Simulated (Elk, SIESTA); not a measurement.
A SIESTA input for a self-consistent single point of ScAl (P1, 2 atoms in the cell) (DFT, LDA PW92, numerical atomic orbitals DZP, PseudoDojo LDA standard norm-conserving potentials (rewritten from UPF to PSML)):

```
# files in the folder: Sc.psml Al.psml (PseudoDojo LDA standard)
SystemName  ScAl
SystemLabel ScAl

NumberOfAtoms                2
NumberOfSpecies              2
%block ChemicalSpeciesLabel
  1 21 Sc
  2 13 Al
%endblock ChemicalSpeciesLabel
LatticeConstant              1.0 Ang
%block LatticeVectors
     3.370350000    0.000000000    0.000000000
     0.000000000    3.370350000    0.000000000
     0.000000000    0.000000000    3.370350000
%endblock LatticeVectors
AtomicCoordinatesFormat      Ang
%block AtomicCoordinatesAndAtomicSpecies
     1.696876855    1.654174521    1.699151841  1
    -0.011701855    0.031000479   -0.013976841  2
%endblock AtomicCoordinatesAndAtomicSpecies

XC.functional                LDA
XC.authors                   PW92
PAO.BasisSize                DZP
PAO.EnergyShift              0.005 Ry
MeshCutoff                   400 Ry
%block kgrid.MonkhorstPack
    9   0   0  0.0
    0   9   0  0.0
    0   0   9  0.0
%endblock kgrid.MonkhorstPack
OccupationFunction           MP
OccupationMPOrder            0
ElectronicTemperature        0.2 eV

MaxSCFIterations             150
SCF.Mixer.Method             Pulay
SCF.Mixer.Weight             0.1
SCF.Mixer.History            8
SCF.DM.Tolerance             1.0E-05
Diag.ParallelOverK           true
WriteForces                  true
```

Translate this input to Elk.

This is the input that was run; spellings and numerical settings could be chosen otherwise.

```
tasks
  0

rgkmax
  8.0

gmaxvr
  16.0

nxlo
  2

lorbcnd
  .true.

lmaxi
  2

stype
  0

swidth
  0.00734986

maxscl
  100

avec
    6.3690384441    0.0000000000    0.0000000000
    0.0000000000    6.3690384441    0.0000000000
    0.0000000000    0.0000000000    6.3690384441

sppath
  './'

atoms
  2
  'Sc.in'
  1
  0.5034720000  0.4908020000  0.5041470000    0.0 0.0 0.0
  'Al.in'
  1
  -0.0034720000  0.0091980000  -0.0041470000    0.0 0.0 0.0

ngridk
  9 9 9
```

Basis settings and potentials, where a program has them, do not carry over. This input uses DFT, LDA (PW92), all-electron FP-LAPW, Elk's shipped species files, APW+lo basis with extra local orbitals. LDA parametrisations can differ slightly between programs.

The starting cell comes from a database of computed structures (which also holds hypothetical and non-ambient phases and stackings), without a prior relaxation at this level. Its atoms were displaced at random from the sites of space group no. 221.
